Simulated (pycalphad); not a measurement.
CALPHAD calculation (pycalphad, COST 507 light-alloy database (1999)), 1 atm. The database dates from 1999; later assessments differ in places, in temperatures and in the compounds included. Phase fractions are per mole of atoms.

**Question.** Give the equilibrium state of Al-18.15Ta (wt.%) at 1150 K.

**Answer.** LIQUID, fraction 0.875, with 0.64 Ta wt.%; AL3M_D022, fraction 0.125, with 69.1 Ta wt.%.

**Question.** Give the equilibrium state of Al-18.15Ta (wt.%) at 750 K.

**Answer.** FCC_A1, fraction 0.873, with 0.14 Ta wt.%; AL3M_D022, fraction 0.127, with 69.1 Ta wt.%.

Database names, with the compositions (at.%) that they take in these runs: AL3M_D022: Al 75 Ta 25. FCC_A1 is fcc.
